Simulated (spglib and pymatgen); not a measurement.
**KVPO5: a form to analyse**

The cell below is in an arbitrary setting: basis, origin, orientation and order of atoms are not standard.

```
KVPO5
1.0
   -9.47520     5.00207     1.07395
   -7.04861     7.95860     8.71277
   -0.08696     9.75099     5.80755
K O P V
4 20 4 4
Cartesian
-11.96609  12.66881   7.52406
 -7.94076  11.91993   6.36130
 -9.02617   8.49661   3.25409
-11.96112  15.81395  11.08216
-10.27784  17.90028  13.80802
 -6.68127  13.35012   8.44487
 -4.69751   2.99753   1.13738
 -3.99173  10.04756   7.74518
 -9.48513  13.57057   8.48593
 -1.86353   2.13756   1.34097
-14.81377  14.16460  10.71975
 -4.38361  12.77344   9.49356
 -2.52791   6.55130   3.85638
 -5.24376   7.79774   7.45829
 -9.11459  15.79708  10.36883
-10.25040  10.48551   7.46579
-13.65610  10.18543   6.74920
 -4.53428   5.14167   2.59064
 -6.53688   9.81635   7.43842
 -6.32723   8.25270   4.76402
 -7.65555  16.09445  12.47587
 -7.64335  13.99548  10.94939
-11.21376   8.84828   5.71988
 -8.74283   8.94619   6.02728
 -5.24397   9.22768   8.10203
 -8.50627  15.10805  11.63939
-10.09007   9.09680   6.75524
 -5.15204  13.42125   8.28983
 -8.24668  14.46279   9.07805
 -6.88963   8.18416   6.30007
 -3.45059   4.79803   4.26153
 -3.35684  11.45019   6.43406
```

Task: Find the space group, the conventional cell and the occupied Wyckoff positions.

Result: Orthorhombic, point group 222, Pearson symbol oP32; the primitive cell holds 32 atoms. Sites, in one of the equivalent choices of origin:

Space group P2₁2₁2₁ (No. 19); a = 7.472 Å, b = 7.754 Å, c = 8.543 Å, α = 90.00°, β = 90.00°, γ = 90.00°

```
atom  site  symmetry       x       y       z
----  ----  --------  ------  ------  ------
K       4a         1  0.1171  0.4612  0.2591
V       4a         1  0.1170  0.0521  0.6181
P       4a         1  0.6232  0.3133  0.0963
O       4a         1  0.1775  0.0992  0.0595
O       4a         1  0.5681  0.1266  0.0588
O       4a         1  0.4716  0.4134  0.1849
O       4a         1  0.0836  0.1935  0.4788
O       4a         1  0.2761  0.1752  0.7784
```

The structure is the DFT-relaxed one (GGA, GGA+U or r2SCAN) of Materials Project entry mp-559431. (spglib and pymatgen; tolerance 0.01 Å.)
